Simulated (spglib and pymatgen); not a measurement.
The cell below is in an arbitrary setting: basis, origin, orientation and order of atoms are not standard.

```xyz
6
Lattice="-5.7905 0.0000 5.1760 3.9092 0.0000 0.0000 -1.8813 3.9775 5.1760" Properties=species:S:1:pos:R:3 pbc="T T T"
H      1.5939     2.6729     4.2473
H     -2.2942     0.6842     4.9074
K     -0.3150     3.2429     6.0165
K     -0.3853     1.2542     3.1382
O     -2.2465     1.3289     5.6418
O     -4.2443     3.3177     8.6888
```

Problem. Find the space group, the conventional cell and the occupied Wyckoff positions.

Solution. Monoclinic, point group 2, Pearson symbol mP6; the primitive cell holds 6 atoms. Sites, in one of the equivalent choices of origin:

Space group P2₁ (No. 4); a = 3.9092 Å, b = 3.9775 Å, c = 5.5073 Å, α = 90.00°, β = 109.97°, γ = 90.00°

```tsv
atom	site	symmetry	x	y	z
K	2a	1	0.1428	0.2417	0.2780
H	2a	1	0.5334	0.5984	0.0638
O	2a	1	0.3861	0.2605	0.7943
```

The structure is the DFT-relaxed one (GGA, GGA+U or r2SCAN) of Materials Project entry mp-626716. Analysis: spglib and pymatgen, 0.01 Å.
